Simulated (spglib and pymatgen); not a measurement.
Space group Cmcm (No. 63); a = 7.553 Å, b = 10.725 Å, c = 7.613 Å, α = β = γ = 90.00°

```csv
atom,site,symmetry,x,y,z
Sm,4a,2/m..,0.0000,0.0000,0.0000
Sm,8g,..m,0.2326,0.2678,0.2500
Ta,4b,2/m..,0.0000,0.5000,0.0000
O,16h,1,0.3065,0.1230,0.0307
O,4c,m2m,0.0000,0.4390,0.2500
O,4c,m2m,0.0000,0.1296,0.7500
O,4c,m2m,0.0000,0.1354,0.2500
```

**Question.** List the spots of the zero-order Laue zone for the beam along [101].

**Answer.** one of each Friedel pair, out to 0.67 1/Å (kinematic intensities, thin crystal, no double diffraction; above 0.5 % of the strongest):

```tsv
hkl	g (1/Å)	d (Å)	I (%)
1 1 -1	0.209	4.796	1.1
1 -1 -1	0.209	4.796	1.1
2 0 -2	0.373	2.681	58
040	0.373	2.681	51
1 5 -1	0.502	1.992	0.8
1 -5 -1	0.502	1.992	0.8
2 4 -2	0.527	1.896	100
2 -4 -2	0.527	1.896	100
060	0.559	1.787	0.5
3 1 -3	0.567	1.763	2.7
3 -1 -3	0.567	1.763	2.7
3 3 -3	0.626	1.599	0.7
3 -3 -3	0.626	1.599	0.7
2 6 -2	0.672	1.487	0.9
2 -6 -2	0.672	1.487	0.9
```

Coordinates from mp-1192238 of the Materials Project (computed, not measured). By spglib and pymatgen, symprec 0.01 Å.
